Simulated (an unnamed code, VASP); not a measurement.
# HC2 (H-CC-H chair under graphene, AC) in two plane-wave programs

Aim: how closely do two programs agree when they are given the same cell, functional and k mesh? Of the first pair: The structure shown is the start of the unnamed-code relaxation below; VASP solves that cell, so the two are compared at the walk's first step.

Calculated with the unnamed code; plane waves, with VASP 6.6.1 beside it; PBE with D3(BJ).

### 1. The starting structure

The cell holds 6 atoms: 2 H and 4 C. Cell: a = 2.487 Å, b = 2.487 Å, c = 34.743 Å, α = 90.0°, β = 90.0°, γ = 120.0°. Vacuum lies along c. The height across the vacuum is the one that the program set for its solve, not the one typed.

### 2. The unnamed code: relaxation, PBE with D3(BJ)

The unnamed code runs on its default PAW (the set named soft_2) files.

The two programs are compared at the cell with which this relaxation starts, whose forces are those of its first step.

The input, input.yaml:

```yaml
crystal:
  lattice:
    - [2.4875, 0.0, 0.0]
    - [-1.24375, 2.1542381919, 0.0]
    - [0.0, 0.0, 23.4716666667]
  atoms:
    - { symbol: H, position: [0.6666666667, 0.3333333333, 0.3834410282] }
    - { symbol: C, position: [0.6666666667, 0.3333333333, 0.429027906] }
    - { symbol: C, position: [0.3333333333, 0.6666666667, 0.4506142157] }
    - { symbol: H, position: [0.3333333333, 0.6666666667, 0.4962010935] }
    - { symbol: C, position: [0.3333333333, 0.6666666667, 0.6165589718] }
    - { symbol: C, position: [0.0, 0.0, 0.6165589718] }
  periodic: [true, true, false]
kpoints:
  mp_grid: { grid: [18, 18, 1] }
hamiltonian:
  xc: pbe
  dispersion: d3bj
scf:
  occupations: { method: fermi_dirac, width: 0.05 }
  convergence: { dr2_threshold: 1.0e-09 }
relax:
  f_tol: 0.004
  max_steps: 90
  cell: {}
output:
  write_potential: true
  write_density: true
  volumetric_format: npy
```

On the command line:

```bash
> dft run input.yaml --threads 4 --pin off --max-ram 6144MiB --backend cpu --events-out ev --progress --plain --runs-dir out
```

Numbers of over 12 decimals in the logs are rounded to 6 here.

The log of the run:

```text
Warning: crystal.periodic: the lattice vector that does not repeat stood 0.000° off the slab's normal, 23.472 Å along it as the deck builds it. The run solves the slab on a vector along the normal, 34.743 Å long, with every atom where it was (on the deck's vector they left 18.00 Å outside them, and the widest stretch free of ions among them is 2.83 Å). A fractional position that the run reports is one of the run's ce [...]
Warning: relax.cell: scf.convergence.dr2_threshold = 1e-9 eV is looser than the 2.50655391335e-10 eV advised for a relaxation that steers and ends on the stress (1e-10 eV for each atom of the cell: 6, times the square of relax.cell.stress_2d_tol = 0.05 N/m over 15.5 Å (the atoms' height at the walk's start and 5 Å past either face), 3.232e-2 GPa, over a crystal's default 0.05). What an SCF threshold leaves in a stress goes as its square root, and in the free energy as the threshold itself, and one threshold admits the most on a small cell: [figures from the program's tests cut] Set scf.convergence.dr2_threshold to 2.50655391335e-10 eV or tighter. [rest of the remark cut]
crystal.periodic: the lattice vector that does not repeat stood 0.000° off the slab's normal, 23.472 Å along it as the deck builds it. The run solves the slab on a vector along the normal, 34.743 Å long, with every atom where it was (on the deck's vector they left 18.00 Å outside them, and the widest stretch free of ions among them is 2.83 Å). A fractional position that the run reports is one of the run's cell, which [...]
Engine: dft, aarch64-unknown-linux-gnu
Pseudopotentials: kind: paw
Pseudopotential: H, paw, valence charge 1, recommended cutoff 420 eV (normal), H.paw
Pseudopotential: C, paw, valence charge 4, recommended cutoff 420 eV (normal), C.paw
Functional definition: PBE
  parameter kappa = 0.804
  parameter beta = 0.066725
  exchange = pbe_x(kappa = kappa, mu = beta*pi^2/3)
  correlation = pbe_c(beta = beta)
Crystal: 6 atoms, lattice volume = 186.178 Å³
[...]
SCF iter   6: F=—  HF=-1036.391020 eV  |F-HF|=—  |Δ(HF+E_count)|=   2.73e-6  Δρ=1.06e-5  dr2=2.26e-7  ethr=3.67e-8  ⟨swp⟩=2.4  Hψ=820  notcnv=0  defer=1
SCF iter   7: F=—  HF=-1036.391015 eV  |F-HF|=—  |Δ(HF+E_count)|=   5.18e-6  Δρ=2.04e-6  dr2=8.52e-9  ethr=1.26e-9  ⟨swp⟩=2.6  Hψ=973  notcnv=0  defer=1
SCF iter   8: F=-1036.391015 eV  HF=-1036.391015 eV  |F-HF|=3.74e-10  |Δ(HF+E_count)|=   3.57e-8  Δρ=3.57e-7  dr2=1.84e-10  ethr=5.56e-12  ⟨swp⟩=10.8  Hψ=3607  notcnv=0
SCF 5 converged in 8 iterations: F = -1036.391015 eV  dr2 = 1.84e-10
relax step   5: F+E_penalty+E_count = -1036.39101534 eV  Δ(F+E_penalty+E_count) = -3.564e-5 eV  max|allowed force component| = 3.431e-3 eV/Å  Δτ_max = 0.0123 Å  P = +0.001 N/m  Ω = 186.917 Å³  energy of the carried Pulay correction = -6.292e-4 eV  fix = [c, alpha, beta]  reactions: c +0.000 N/m  (8 SCF iters, accepted)
Initial wavefunctions: pseudopotential atomic-orbital guess (no wavefunctions were taken with the density)
iter 1 solved again at ethr=3.43e-7 eV; its pass at ethr=3.10e-3 eV (dr2=6.17e-5 eV) is discarded
SCF iter   1: F=—  HF=-1036.391375 eV  |F-HF|=—  |Δ(HF+E_count)|=         —  Δρ=3.33e-5  dr2=9.52e-8  ethr=3.43e-7  ⟨swp⟩=5.1  Hψ=7360  notcnv=0
preconditioner: auto → LDOS  [insulator: Δε(μ)=0.848 eV  Ē_g=15.053 eV  σ=0.050 eV  W_gap=0.57  n_scr=20 (ndim 8)  ℏωp=11.5 eV  f_vac=0.746  D(μ)=0.15/eV (n_scr^D=4)  ε∞_Penn≈1.6  β→1.0]
SCF iter   2: F=—  HF=-1036.391688 eV  |F-HF|=—  |Δ(HF+E_count)|=   3.12e-4  Δρ=2.46e-6  dr2=1.68e-8  ethr=5.29e-10  ⟨swp⟩=4.0  Hψ=1551  notcnv=0  defer=3
SCF iter   3: F=—  HF=-1036.391687 eV  |F-HF|=—  |Δ(HF+E_count)|=   6.60e-7  Δρ=1.30e-6  dr2=4.46e-9  ethr=9.34e-11  ⟨swp⟩=2.4  Hψ=944  notcnv=0  defer=3
iter 4 met the thresholds in force, and the SCF goes on: an eigenvalue changes by 9.88 meV, over its tolerance of 1.15 meV (output.eigenvalues, Limitations)
SCF iter   4: F=-1036.391687 eV  HF=-1036.391687 eV  |F-HF|=5.76e-8  |Δ(HF+E_count)|=   4.22e-7  Δρ=2.94e-7  dr2=5.79e-10  ethr=5.56e-12  ⟨swp⟩=14.5  Hψ=5118  notcnv=0
iter 5 met the thresholds in force, and the SCF goes on: an eigenvalue changes by 4.82 meV, over its tolerance of 1.06 meV (output.eigenvalues, Limitations)
SCF iter   5: F=-1036.391687 eV  HF=-1036.391687 eV  |F-HF|=1.89e-8  |Δ(HF+E_count)|=   3.91e-8  Δρ=1.01e-7  dr2=7.69e-11  ethr=3.22e-12  ⟨swp⟩=8.7  Hψ=3657  notcnv=0
Mixer restart at iter 5: flushing history
SCF iter   6: F=-1036.391687 eV  HF=-1036.391687 eV  |F-HF|=9.62e-10  |Δ(HF+E_count)|=   1.91e-8  Δρ=2.49e-7  dr2=1.02e-9  ethr=1.00e-12  ⟨swp⟩=2.8  Hψ=885  notcnv=0  κ⁻¹=1.0e0(r=1)
SCF iter   7: F=-1036.391687 eV  HF=-1036.391687 eV  |F-HF|=9.78e-11  |Δ(HF+E_count)|=  1.84e-10  Δρ=6.48e-8  dr2=7.60e-11  ethr=1.00e-12  ⟨swp⟩=8.1  Hψ=3706  notcnv=0
SCF 6 converged in 7 iterations: F = -1036.391687 eV  dr2 = 7.60e-11
relax step   6: F+E_penalty+E_count = -1036.39168737 eV  Δ(F+E_penalty+E_count) = -6.720e-4 eV  max|allowed force component| = 3.761e-3 eV/Å  Δτ_max = 0.0000 Å  P = +0.011 N/m  Ω = 186.917 Å³  fix = [c, alpha, beta]  reactions: c +0.000 N/m  stress off target by 1.07e-2 N/m on what of the cell is left free  SCF on the basis re-selected at this cell (its energy is not comparable with the rows above)  (7 SCF iters)
basis re-selected at this cell: Δ(F+E_penalty+E_count) = -6.720e-4 eV, ΔP = +0.009 N/m vs the last step (what re-selecting the basis moved, of the pressure what is left beyond the Pulay correction that the steps carried, after the strain that the cell walked since its last selection, with what the two solves' SCF thresholds leave and, on support functions, any second-order correction that the steps lacked; it is no m [...]
WARN: The output density's exchange-correlation potential varies sharply where the density is thin. Do not read a vacuum level from v_tot or v_xc, or from such a field of the output density. On a cell that repeats whose density bears no net charge and no dipole along the vacuum's axis use v_es (v_loc + v_h of the components); under efield.dipole_correction with no amplitude use v_es + v_field, which holds any externa [...]
SCF converged after 7 iterations
an eigenvalue changed by more than its tolerance at an iteration that met the thresholds in force, so the SCF went on 2 times, its first undamped step at iteration 5: the last check found none over its tolerance
Free energy (F): -1036.391687 eV
Harris-Foulkes:  -1036.391687 eV  (|F-HF|=9.78e-11)
Internal energy: -1036.390541 eV  (E = F + TS)
E sigma→0 (E₀):  -1036.391114 eV
Entropy (-TS):   -0.001146 eV (-0.191 meV/atom)
Fermi energy:    -4.394379 eV
--- Per-component energies (eV) ---
  E_band       = -224.556415
  E_kinetic    = 393.850524
  E_local      = -34500.627306  (includes V_loc(G=0)·N_el)
  E_nonlocal   = 111.556979
  E_hartree    = 17030.951538
  E_xc         = -211.311612
  E_vxc        = -262.751939  (∫ρ·V_xc dr)
  E_paw        = -398.386419  (= ΣΔE_a)
  E_vpaw       = -28.485411  (= ΣTr[D̂ρ^β])
  E_aug_tail   = -0.002721  (compensation charges beyond the density's cutoff)
  E_ewald      = 16538.116265
  E_disp       = -0.537789  (pairwise vdW)
  E_smearing   = -0.001146  (= −TS)
  E_closure    = 0.000000  (closes the sum)
  Σ components = -1036.391687   (vs F -1036.391687, Δ=0.00e0)
--- Forces (eV/Å), atoms counted from 1 ---
  atom   1  H     -0.00000000    -0.00000000    -0.00083894
  atom   2  C      0.00000000     0.00000000    -0.00375981
  atom   3  C     -0.00000000    -0.00000000     0.00348349
  atom   4  H     -0.00000000     0.00000000     0.00153389
  atom   5  C      0.00000000     0.00000000     0.00007908
  atom   6  C      0.00000000    -0.00000000    -0.00049300
  max |Σ_I F_I| component: 4.72e-6 eV/Å
--- 2D stress c σ (N/m, compression-positive) ---
        0.010736       0.000000      -0.000000
        0.000000       0.010736      -0.000000
       -0.000000      -0.000000       0.000000
  P = ½ c Tr σ = 0.0107 N/m
--- Band table (eV; the first three rows and the last of 37) ---
  k-point 0: bands = ["-23.6669", "-22.4880", "-14.6415", "-11.8269", "-7.6571", "-7.4547", "-7.4547", "-4.4914", "-4.4914", "-1.1421", "-0.5931", "0.2728", "0.4521", "1.0250", "1.6571"]
  k-point 1: bands = ["-23.5954", "-22.4130", "-14.5712", "-11.7422", "-7.7501", "-7.6207", "-7.6063", "-4.8604", "-4.6498", "-1.0460", "-0.5015", "0.3697", "0.5502", "1.1099", "1.7519"]
  k-point 2: bands = ["-23.3813", "-22.1883", "-14.3626", "-11.4893", "-8.5582", "-8.0088", "-7.5215", "-5.8290", "-5.0662", "-0.7621", "-0.2297", "0.6572", "0.8436", "1.3533", "2.0315"]
  k-point 36: bands = ["-16.9104", "-16.9075", "-15.5446", "-15.5399", "-14.7331", "-12.1689", "-8.7727", "-8.7439", "-4.4097", "-4.4081", "3.4420", "5.2405", "5.6448", "6.4560", "7.5951"]
  the weakly bound empty levels are not read free of the cell's end (no_gap_told)
--- Relaxed structure (5 steps of the walk, 5 accepted, 1 SCFs on fresh bases) ---
  F+E_penalty+E_count = -1036.39168737 eV   max|allowed force component| = 3.761e-3 eV/Å   (the final SCF, on the basis selected at the relaxed cell)
  cell:  # Å, volume = 186.9167 Å³
    - [2.492430, 0, 0]
    - [-1.246215, 2.158508, 0]
    - [0, 0, 34.743333]
  atoms:
    - { symbol: H, position: [0.666667, 0.333333, 0.258363] }
    - { symbol: C, position: [0.666667, 0.333333, 0.290282] }
    - { symbol: C, position: [0.333333, 0.666667, 0.303629] }
    - { symbol: H, position: [0.333333, 0.666667, 0.335510] }
    - { symbol: C, position: [0.333333, 0.666667, 0.416898] }
    - { symbol: C, position: [2.4783097840666574e-17, 4.9566195682140947e-17, 0.416904] }
```

Wall time 14 s (4 threads of Arm Neoverse V2, shared host).

In the SCF lines HF is the Harris–Foulkes energy and dr2 the Hartree energy of the density residual, in eV; the loop may stop once dr2 is under the threshold and the program's other checks hold. Hψ counts applications of the Hamiltonian.

### 3. VASP: single point, PBE with D3(BJ), start cell, pair 1

The same cell, functional, mesh and smearing now go to VASP, with its own data sets.

Lines of VASP's logs that name or quote its potential files are left out.

The input, INCAR:

```
SYSTEM = HC2
PREC = Accurate
ENCUT = 520
EDIFF = 1E-06
NELM = 120
ISMEAR = -1
SIGMA = 0.05
LREAL = .FALSE.
ALGO = Normal
GGA = PE
IVDW = 12
NBANDS = 15
LORBIT = 11
LWAVE = .FALSE.
LCHARG = .FALSE.
ISIF = 2
LDIPOL = .TRUE.
IDIPOL = 3
DIPOL = 0.5 0.5 0.336
LVHAR = .TRUE.
LASPH = .TRUE.
GGA_COMPAT = .FALSE.
NELMDL = -8
KPAR = 2
```

The input, POSCAR:

```
HC2
1.0
    2.4875000000      0.0000000000      0.0000000000
   -1.2437500000      2.1542380000      0.0000000000
    0.0000000000      0.0000000000     34.7433330000
H C
2 4
Direct
    0.6666665893      0.3333331786      0.2590425046
    0.3333332560      0.6666665119      0.3352201989
    0.6666665893      0.3333331786      0.2898397802
    0.3333332560      0.6666665119      0.3044229234
    0.3333332560      0.6666665119      0.4165307629
    0.9999999226      0.9999998453      0.4165307629
```

The input, KPOINTS:

```
Automatic mesh
0
Gamma
18 18 1
0 0 0
```

PAW data sets: H and C (PBE family, release 64).

On the command line:

```bash
> mpirun -np 2 vasp_std
```

The log of the run:

```text
[banner, memory and clock lines left out]
running    2 mpi-ranks, on    1 nodes
 distrk:  each k-point on    1 cores,    2 groups
 distr:  one band on    1 cores,    1 groups

 POSCAR found type information on POSCAR H C
 POSCAR found :  2 types and       6 ions
 LDA part: xc-table for (Slater+PW92), standard interpolation
 POSCAR, INCAR and KPOINTS ok, starting setup
 FFT: planning ... GRIDC
 FFT: planning ... GRID_SOFT
 FFT: planning ... GRID
 WAVECAR not read
 entering main loop
       N       E                     dE             d eps       ncg     rms          rms(c)
DAV:   1     0.138784779416E+03    0.13878E+03   -0.69288E+03  1166   0.887E+02
DAV:   2    -0.290905787917E+02   -0.16788E+03   -0.14711E+03  1731   0.197E+02
DAV:   3    -0.468470611557E+02   -0.17756E+02   -0.17695E+02  1390   0.795E+01
DAV:   4    -0.472254217197E+02   -0.37836E+00   -0.37718E+00  1585   0.144E+01
DAV:   5    -0.472346685014E+02   -0.92468E-02   -0.92391E-02  1520   0.213E+00
DAV:   6    -0.472350417204E+02   -0.37322E-03   -0.37313E-03  1757   0.418E-01
DAV:   7    -0.472350499556E+02   -0.82351E-05   -0.82348E-05  1558   0.472E-02
DAV:   8    -0.472350502156E+02   -0.25999E-06   -0.26010E-06  1460   0.773E-03    0.996E+00
DAV:   9    -0.447424750632E+02    0.24926E+01   -0.22451E+00  1516   0.958E+00    0.563E+00
DAV:  10    -0.439734115161E+02    0.76906E+00   -0.22200E+00  1600   0.961E+00    0.182E+00
DAV:  11    -0.439516125854E+02    0.21799E-01   -0.16429E-01  1593   0.259E+00    0.215E-01
DAV:  12    -0.439483059926E+02    0.33066E-02   -0.10715E-02  1559   0.702E-01    0.108E-01
DAV:  13    -0.439461198592E+02    0.21861E-02   -0.16352E-03  1530   0.255E-01    0.702E-02
DAV:  14    -0.439441460244E+02    0.19738E-02   -0.13106E-03  1551   0.220E-01    0.423E-02
[...]
DAV:  19    -0.439456639859E+02   -0.16010E-03   -0.45829E-06  1318   0.911E-03    0.236E-03
DAV:  20    -0.439457863394E+02   -0.12235E-03   -0.87877E-06  1368   0.105E-02    0.140E-03
DAV:  21    -0.439458267776E+02   -0.40438E-04   -0.30730E-06  1306   0.605E-03    0.641E-04
DAV:  22    -0.439458334901E+02   -0.67125E-05   -0.14014E-07  1167   0.177E-03    0.409E-04
DAV:  23    -0.439458405549E+02   -0.70648E-05   -0.22652E-07  1088   0.166E-03    0.270E-04
DAV:  24    -0.439458416756E+02   -0.11208E-05   -0.19648E-08  1150   0.588E-04    0.175E-04
DAV:  25    -0.439458436089E+02   -0.19332E-05   -0.37518E-08  1003   0.747E-04    0.143E-04
DAV:  26    -0.439458437851E+02   -0.17630E-06   -0.45963E-09  1171   0.300E-04
   1 F= -.44486898E+02 E0= -.44486226E+02  d E =-.134327E-02
```

[end of part 1 of 2]

[Lines on the potential files, build, host, timing and source positions are cut from VASP's logs without a mark.]

[Logs are printed without paths, hosts, clocks, repeated set-up lines and the standing remarks that a program may print on its own settings, such as how far it seeks lower states.]

[Hosts, paths, dates, database ids (printed as entryN), source tags and the programs' standing remarks are cut or masked in the printed files.]

[VASP runs that did not converge can be left out without a line of their own.]
